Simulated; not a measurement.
## Generalised stacking fault on (110) of a LiCl-LiBr solid solution (56 atoms): cheaper and dearer calculations compared

Aim: see how far forces, energy, pressure and gap of generalised stacking fault on (110) of a LiCl-LiBr solid solution (56 atoms) move when the settings change, and what each change costs. A setting counts as converged where the r.m.s. difference of forces stays under 1 % of the r.m.s. force.

Method: Kohn-Sham DFT, PBE, PAW (set soft_2), plane waves.

This is a report of a sequence of runs, with most program output left out.

**1. The structure**

The cell holds 56 atoms: 28 Li, 10 Br and 18 Cl. Its edges and angles: a = 7.448 Å, b = 5.266 Å, c = 26.357 Å, α = 90.0°, β = 85.3°, γ = 90.0°. It derives from LiCl and LiBr. Rock-salt LiCl lattice (a = 5.2663 Å, the value set for the mixture), cell with z along [110], 2 x 1 x 7 periods; the third cell vector is tilted by 0.583 of 1/2[1-10] and lengthened by 0.2 Å, so the cell holds one fault; displaced by a Gaussian of 0.01 Å; 10 of 28 Cl sites given to Br at random (lattice constant by Vegard's rule between LiCl and LiBr).

Before any run, some limits are plain. The cell is under 6 Å thick along one periodic direction, so every atom has periodic images of itself close by, which move with it. The host structure and its lattice constant were typed by rule, without a check against the phase diagram.

**2. Plane-wave single point**

This run is the reference for what follows, at a cutoff of 420 eV.

input.yaml

```yaml
crystal:
  lattice:
    - [7.44767, 0.0, 0.0]
    - [0.0, 5.2663, 0.0]
    - [2.17226, 0.0, 26.26686]
  atoms:
    - { symbol: Li, position: [0.71246, 0.00218, 0.992] }
    - { symbol: Br, position: [0.7292, 0.0014, 0.07085] }
    - { symbol: Li, position: [0.9591, 0.99891, 0.14148] }
    - { symbol: Cl, position: [0.68694, 0.00223, 0.21221] }
    - { symbol: Li, position: [0.91834, 0.00101, 0.28303] }
    - { symbol: Cl, position: [0.64591, 0.00063, 0.35393] }
    - { symbol: Li, position: [0.87462, 0.00064, 0.42515] }
    - { symbol: Cl, position: [0.60524, 0.00185, 0.49638] }
[... 44 atom lines left out ...]
    - { symbol: Li, position: [0.52251, 0.50001, 0.77954] }
    - { symbol: Br, position: [0.2498, 0.50152, 0.85002] }
    - { symbol: Li, position: [0.48032, 0.49745, 0.92088] }
    - { symbol: Br, position: [0.20972, 0.50399, 0.99235] }
kpoints:
  mp_grid: { grid: [2, 3, 1] }
hamiltonian:
  xc: pbe
scf:
  occupations: { method: fermi_dirac, width: 0.05 }
output:
  forces: true
  stress: true
  populations: intrinsic
  dos:
    method: { smearing: { sigma: 0.08 } }
    de: 0.1
    projected: { site_lists: { Br: [Br], Cl: [Cl], Li: [Li] } }
  eigenvalues: true
  write_density: true
  write_potential: true
  volumetric_format: npy
  elf: true
```

Started as:

```bash
$ dft run input.yaml --threads 4 --pin off --max-ram 8192MiB --backend cpu --events-out ev --progress --plain --runs-dir out
```

Elapsed: 50 s, on 4 threads of Intel Xeon Platinum 8259CL at 2.50GHz (Skylake/Cascade Lake), shared host; peak memory 3 GiB; 2.4 min of CPU time.

Numbers from this run:

```yaml
free_energy: -53088.1228 eV
free_energy_per_atom: -948.0022 eV/atom
scf_cycles: 7
pressure: 1.318 GPa
r_m_s_force_component: 0.4546 eV/Å
longest_force: 2.414 eV/Å
fermi_energy: 4.824 eV
spacing_of_highest_filled_and_lowest_empty_level: 5.346 eV
```

The r.m.s. force component of 0.45 eV/Å and the pressure of 1.3 GPa set the scale for the differences below.

**3. Functional RPBE**

This functional strengthens the gradient correction of exchange, which tends to weaken binding against PBE.

This step: Kohn-Sham DFT, RPBE, PAW (set soft_2), plane waves.

input.yaml, the sections that differ from step 2:

```yaml
hamiltonian:
  xc: rpbe
output:
  forces: true
  stress: true
  populations: intrinsic
  dos:
    method: { smearing: { sigma: 0.15 } }
    de: 0.1
    projected: { site_lists: { Br: [Br], Cl: [Cl], Li: [Li] } }
  eigenvalues: true
# crystal, kpoints, scf: as in step 2
```

Run time: 41 s. Hardware: 4 threads; peak memory 3 GiB; 2.1 min of CPU time.

Forces differ from the reference by 12 meV/Å r.m.s., 2.6 % of their size; the pressure by +1.8 GPa and the gap by +0.26 eV.

**4. Support functions high**

With localised support functions most steps grow linearly with size, though the diagonalisation grows faster unless the density matrix is cut; this run measures error and cost at this size. The level high gives here a grid of 48×30×144 points and a radius of 4.75 Å.

This step: Kohn-Sham DFT, PBE, PAW (set soft_2), localised support functions (high).

input.yaml, the sections that differ from step 3:

```yaml
hamiltonian:
  xc: pbe
scf:
  occupations: { method: fermi_dirac, width: 0.05 }
  eigensolver: { kind: { support_functions: { accuracy: high } } }
  mixing: { beta: 0.2 }
  max_iter: 150
output:
  forces: true
  stress: true
# crystal, kpoints: as in step 3
```

Wall time 4.2 min (4 threads); peak memory 3.3 GiB; 16 min of CPU time.

The program notes that the band table was not solved further than the SCF left it and it switched symmetry off.

Keys that differ from the reference: support_functions.accuracy = "high", scf.max_iter = 150 and scf.mixing.beta = 0.2.

Forces differ from the reference by 0.045 meV/Å r.m.s., 0.0099 % of their size, well within a tolerance of 1 %; the energy by -0.29 meV/atom. It took 4.2 min and 19 cycles; the reference's time can't be set against it, since the two runs asked for unlike analyses.

**5. Own harder PAW set (780 eV)**

Another set of potentials is tried, to see how much of the result hangs on them. The valence count goes from 280 to 380 electrons, so the frozen core changes too. Besides, the cutoff goes from 420 to 780 eV.

This step: Kohn-Sham DFT, PBE, PAW (dft set), plane waves.

input.yaml, the sections that differ from step 4:

```yaml
hamiltonian:
  xc: pbe
  pseudopotentials: { kind: paw, source: dft }
scf:
  occupations: { method: fermi_dirac, width: 0.05 }
output:
  forces: true
  stress: true
  populations: true
  dos:
    method: { smearing: { sigma: 0.08 } }
    de: 0.1
    projected: { site_lists: { Br: [Br], Cl: [Cl], Li: [Li] } }
  eigenvalues: true
# crystal, kpoints: as in step 4
```

Wall time 2.2 min (4 threads); peak memory 6.1 GiB; 8.5 min of CPU time.

The program notes that it cut back its work space to fit the memory limit.

Keys that differ from the reference: hamiltonian.pseudopotentials.kind = "paw" and hamiltonian.pseudopotentials.source = "dft".

Forces differ from the reference by 0.21 meV/Å r.m.s., 0.046 % of their size. It took 2.2 min and 9 cycles; the reference's time can't be set against it, since the two runs asked for unlike analyses.

**6. Cutoff 250 eV**

A lower cutoff means fewer plane waves; the question is what that does to the forces. It goes from 420 to 250 eV.

This step: Kohn-Sham DFT, PBE, PAW (set soft_2), plane waves.

Changes to input.yaml since step 5:

```diff
@@ -11,3 +11,2 @@
   xc: pbe
-  pseudopotentials: { kind: paw, source: dft }
 scf:
@@ -17,3 +16,3 @@
   stress: true
-  populations: true
+  populations: intrinsic
   dos:
@@ -23 +22,3 @@
   eigenvalues: true
+basis:
+  ecutwfc: "250 eV"
```

Run time: 19 s. Hardware: 4 threads; peak memory 1.7 GiB.

The program notes that the cutoff lies under the one recommended for these potentials.

Forces differ from the reference by 1.7 meV/Å r.m.s., 0.38 % of their size, within a tolerance of 1 %; the energy by +68 meV/atom, the pressure by -0.073 GPa and the gap by +0.031 eV. The setting is coarser than the default on purpose.

**7. Accuracy high**

The program's preset is set to high. The cutoff stays at 420 eV, so this doesn't test the plane-wave basis.

Changes to input.yaml since step 6:

```diff
@@ -16,3 +16,3 @@
   stress: true
-  populations: intrinsic
+  populations: true
   dos:
@@ -22,3 +22,2 @@
   eigenvalues: true
-basis:
-  ecutwfc: "250 eV"
+accuracy: high
```

It took 39 s on 4 threads; peak memory 3.1 GiB; 2 min of CPU time.

Forces differ from the reference by 0.008 meV/Å r.m.s., 0.0018 % of their size, well within a tolerance of 1 %.

**8. Support functions low**

With localised support functions most steps grow linearly with size, though the diagonalisation grows faster unless the density matrix is cut; this run measures error and cost at this size. The level low gives here a grid of 36×24×120 points and a radius of 3.97 Å.

This step: Kohn-Sham DFT, PBE, PAW (set soft_2), localised support functions (low).

input.yaml, the sections that differ from step 7:

```yaml
scf:
  occupations: { method: fermi_dirac, width: 0.05 }
  eigensolver: { kind: { support_functions: { accuracy: low } } }
  mixing: { beta: 0.2 }
  max_iter: 150
output:
  forces: true
  stress: true
# crystal, kpoints, hamiltonian: as in step 7
# accuracy: removed
```

Elapsed: 89 s, on 4 threads; peak memory 1.6 GiB.

Keys that differ from the reference: support_functions.accuracy = "low", scf.max_iter = 150 and scf.mixing.beta = 0.2.

Forces differ from the reference by 0.14 meV/Å r.m.s., 0.030 % of their size, well within a tolerance of 1 %; the energy by -0.25 meV/atom. It took 89 s and 15 cycles; the reference's time can't be set against it, since the two runs asked for unlike analyses.

**9. Dispersion D3(BJ)+ATM**

Semilocal functionals miss long-range dispersion, so a term for it is added. Such a term doesn't depend on the density, so the levels stay.

This step: Kohn-Sham DFT, PBE+D3(BJ) with three-body term, PAW (set soft_2), plane waves.

input.yaml, the sections that differ from step 8:

```yaml
hamiltonian:
  xc: pbe
  dispersion: d3bjatm
scf:
  occupations: { method: fermi_dirac, width: 0.05 }
output:
  forces: true
  stress: true
  populations: true
  dos:
    method: { smearing: { sigma: 0.15 } }
    de: 0.1
    projected: { site_lists: { Br: [Br], Cl: [Cl], Li: [Li] } }
  eigenvalues: true
# crystal, kpoints: as in step 8
```

Elapsed: 35 s, on 4 threads; peak memory 3.1 GiB.

Forces differ from the reference by 1.3 meV/Å r.m.s., 0.29 % of their size; the pressure by -1.9 GPa.

**10. With scf.algorithm = "density_mixing"**

Changed here: scf.algorithm = "density_mixing".

This step: Kohn-Sham DFT, PBE, PAW (set soft_2), plane waves.

Changes to input.yaml since step 9:

```diff
@@ -11,5 +11,5 @@
   xc: pbe
-  dispersion: d3bjatm
 scf:
   occupations: { method: fermi_dirac, width: 0.05 }
+  algorithm: density_mixing
 output:
```

It took 36 s on 4 threads; peak memory 3 GiB.

Forces differ from the reference by 0 meV/Å r.m.s., 1.0e-4 % of their size. The change had no effect here: energy, forces and cycles are those of the reference.

**11. The ladder side by side**

Each row is set against the plane-wave reference (Kohn-Sham DFT, PBE, PAW (set soft_2), plane waves; r.m.s. force component 0.455 eV/Å). Energies are set beside the reference only for runs with its functional, potentials and electron count. The program adds a Pulay correction for the finite basis to its stress, so pressure follows the cutoff otherwise than in a code without one. Times are for 4 threads of Intel Xeon Platinum 8259CL at 2.50GHz (Skylake/Cascade Lake), shared host. The reference's time includes the DOS, ELF and grids, which some other runs skip.

```tsv
run	Δ force, r.m.s. (meV/Å)	share of r.m.s. force (%)	Δ energy (meV/atom)	Δ pressure (GPa)	Δ gap (eV)	cycles	time	host memory (GiB)
reference	-	-	-	-	-	7	50 s	3.0
functional RPBE	11.7	2.58	-	1.83	0.263	7	41 s	3.0
support functions high	0.045	0.0099	-0.293	-0.0026	-3.0e-4	19	4.2 min	3.3
own harder PAW set (780 eV)	0.21	0.0463	-	-1.0e-4	-0.0012	9	2.2 min	6.1
cutoff 250 eV	1.72	0.379	68.0	-0.0728	0.0312	8	19 s	1.7
accuracy high	0.008	0.0018	-2.0e-4	0	0	9	39 s	3.1
support functions low	0.136	0.0299	-0.250	0.0015	9.0e-4	15	89 s	1.6
dispersion D3(BJ)+ATM	1.32	0.291	-	-1.86	0	7	35 s	3.1
scf.algorithm = "density_mixing"	0	1.0e-4	0	0	0	7	36 s	3.0
```

**12. What the reference run shows**

The comparisons rest on this run, so its electronic structure is set out here.

Neighbours are counted within 3.06 Å (Li-Cl), 3.02 Å (Li-Br).

Length of the force by element and coordination:

```tsv
element	coordination	atoms	mean length of the force (eV/Å)	spread	least	most
Br	all	10	0.747	1.02	0.0236	2.41
Br	5	3	2.30	0.138	2.11	2.41
Br	6	7	0.0808	0.0381	0.0236	0.152
Cl	all	18	0.141	0.293	0.0271	1.34
Cl	5	1	1.34	0	1.34	1.34
Cl	6	17	0.071	0.0348	0.0271	0.170
Li	all	28	0.418	0.653	0.0106	2.36
Li	5	4	1.92	0.558	0.960	2.36
Li	6	24	0.168	0.0927	0.0106	0.277
```

Intrinsic-atomic-orbital charges by element and coordination:

```tsv
element	coordination	atoms	mean charge (e)	spread	least	most
Br	all	10	-0.613	0.0127	-0.637	-0.600
Br	5	3	-0.632	0.0037	-0.637	-0.628
Br	6	7	-0.605	0.0032	-0.610	-0.600
Cl	all	18	-0.688	0.006	-0.709	-0.682
Cl	5	1	-0.709	0	-0.709	-0.709
Cl	6	17	-0.687	0.0032	-0.694	-0.682
Li	all	28	0.661	0.0141	0.626	0.685
Li	5	4	0.660	0.012	0.643	0.676
Li	6	24	0.661	0.0144	0.626	0.685
```

Density of states as counts of states in windows of 1 eV (from the Fermi level), total and the larger projections:

```tsv
from (eV)	to (eV)	total	Cl p	Br p	Li s
-14	-7	0.0	0.0	0.0	0.0
-7	-6	0.2	0.1	0.1	0.0
-6	-5	46.5	26.8	15.3	3.6
-5	-4	53.7	37.1	14.1	1.4
-4	-3	63.8	38.5	24.4	0.2
-3	-2	3.9	0.7	3.1	0.0
-2	2	0.0	0.0	0.0	0.0
2	3	0.4	0.0	0.0	0.2
3	4	13.1	0.4	0.3	4.6
4	5	34.9	0.8	0.5	12.6
```

The curve was stored every 0.100 eV, coarse against its broadening of 0.08 eV, so these counts are rough.

Between -26 and -14 eV lie 56 more states.

The stored curve holds about 224 of the 280 electrons; the rest, give or take the few that broadening carries across the Fermi level, lie in deeper levels below its range.

The levels nearest the highest filled one (over half full), pooled over k-points and spins:

```tsv
level less the highest filled one (eV)	occupation
-0.222	2
-0.216	2
-0.193	2
-0.156	2
-0.150	2
0	2
5.35	0
5.75	0
5.82	0
5.92	0
6.12	0
6.14	0
```

Valence density in the ca plane at fractional y = 0.000, with atoms of Li and Br and Cl within 0.2 Å of it. It is the smooth field of the valence electrons, not physical close to the nuclei.

Values in e/Å³, 11 rows by 16 columns, each cell a mean:
```
0.0 0.1 0.1 3.0 1.0 0.1 0.1 3.6 0.2 0.1 0.2 1.2 0.1 0.3 0.2 0.2
0.1 0.6 0.5 0.2 0.1 0.3 0.1 1.3 0.1 0.1 0.3 3.4 0.1 0.1 1.7 2.4
0.9 0.9 0.8 0.1 0.3 1.3 0.7 0.1 0.3 0.9 0.2 0.1 0.2 0.3 0.3 0.6
1.0 0.9 0.9 0.1 0.4 1.1 1.0 0.1 0.8 1.2 0.6 0.1 1.0 1.3 0.2 0.1
0.1 0.3 0.4 0.1 0.2 0.9 0.5 0.1 0.5 1.4 0.5 0.1 1.1 1.2 0.3 0.2
0.0 0.1 0.1 2.7 0.8 0.1 0.1 1.1 0.1 0.3 0.1 0.1 0.4 0.8 0.1 0.1
0.1 0.3 0.2 1.2 0.4 0.1 0.1 3.7 0.2 0.1 0.4 3.5 0.1 0.1 0.7 0.9
0.3 0.9 0.8 0.1 0.2 0.8 0.3 0.1 0.2 0.4 0.2 1.1 0.1 0.1 1.3 2.1
1.7 0.8 0.8 0.2 0.4 1.2 1.0 0.1 0.6 1.0 0.4 0.1 0.6 0.8 0.1 0.1
0.2 0.7 0.7 0.1 0.3 1.3 0.9 0.1 0.7 0.7 0.6 0.1 1.1 1.1 0.3 0.2
0.0 0.1 0.1 0.8 0.2 0.3 0.2 0.1 0.3 0.8 0.3 0.1 0.8 1.3 0.2 0.2
```
Columns run along c (16.0 Å, from fractional 0.00 to 0.61 of the cell), rows up along a (7.4 Å). Atoms in or near the plane, at fractional coordinates: Br at (0.07, 0.73), Li at (0.14, 0.96), Cl at (0.21, 0.69), Li at (0.28, 0.92), Cl at (0.35, 0.65), Li at (0.43, 0.87), Cl at (0.50, 0.61), Li at (0.57, 0.84), Br at (0.07, 0.23), Li at (0.14, 0.46), Cl at (0.21, 0.19), Li at (0.28, 0.42), Br at (0.35, 0.15), Li at (0.42, 0.37) and more.

(Part 1 of 2 ends here.)

[Logs are printed without paths, hosts, clocks, repeated set-up lines and the standing remarks that a program may print on its own settings, such as how far it seeks lower states.]

[Hosts, paths, dates, database ids (printed as entryN), source tags and the programs' standing remarks are cut or masked in the printed files.]
